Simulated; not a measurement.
Li (bcc), cell Li128, started from the crystal [in the run: it stayed crystalline; mean temperature 443 K (target 420 K); density 0.53 g/cm³; one k-point, which a denser mesh shifts by 0.0 GPa in pressure and 0.01 eV/Å in forces]. 

Question: Sketch as numbers the mass-weighted velocity spectrum (vibrational or phonon density of states, unit area over THz) that PBE gives.

Answer: 
```
f (THz)  total
-------  -----
0.6      0.012
2.1      0.053
3.6       0.11
5.0       0.12
6.5       0.13
7.9       0.15
9.4      0.082
10.9     0.019
12.3     0.008
13.8     0.004
15.2     0.002
```
Each row is the mean over a bin 1.5 THz wide; the run resolves 1.4 THz. So small a cell holds few wavevectors, so the spectrum is spikier than the bulk's.
